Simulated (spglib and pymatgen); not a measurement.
```cif
data_Er4Ge4Rh4
_chemical_formula_sum 'Er4 Ge4 Rh4'
_space_group_name_H-M_alt 'Pnma'
_space_group_IT_number 62
_space_group_name_Hall '-P 2ac 2n'
_cell_length_a 6.84352
_cell_length_b 4.26478
_cell_length_c 7.49359
_cell_angle_alpha 90.000
_cell_angle_beta 90.000
_cell_angle_gamma 90.000
loop_
_atom_site_label
_atom_site_type_symbol
_atom_site_symmetry_multiplicity
_atom_site_Wyckoff_symbol
_atom_site_fract_x
_atom_site_fract_y
_atom_site_fract_z
_atom_site_occupancy
Er1 Er 4 c 0.00240 0.25000 0.80415 1
Ge1 Ge 4 c 0.28778 0.25000 0.10690 1
Rh1 Rh 4 c 0.15485 0.25000 0.43399 1
```

**Question.** Describe the stacking of atomic layers parallel to (001) and the surface mesh of an ideal cut.

**Answer.** Surface mesh 4.265 Å × 6.844 Å, angle 90.0°, area 29.19 Å². The stacking repeats (up to a lateral shift) every 7.494 Å. Layers (atoms within 0.1 Å grouped), per mesh:

| layer | height (Å) | atoms | gap to next (Å) |
|---|---|---|---|
| 1 | 0.00 | Rh | 0.31 |
| 2 | 0.31 | Ge | 0.67 |
| 3 | 0.97 | Er | 0.81 |
| 4 | 1.78 | Er | 0.67 |
| 5 | 2.45 | Ge | 0.31 |
| 6 | 2.76 | Rh | 0.99 |
| 7 | 3.75 | Rh | 0.31 |
| 8 | 4.05 | Ge | 0.67 |
| 9 | 4.72 | Er | 0.81 |
| 10 | 5.53 | Er | 0.67 |
| 11 | 6.20 | Ge | 0.31 |
| 12 | 6.50 | Rh | 0.99 |

Structure: Materials Project mp-20043, relaxed with DFT. Worked out with spglib and pymatgen to 0.01 Å.
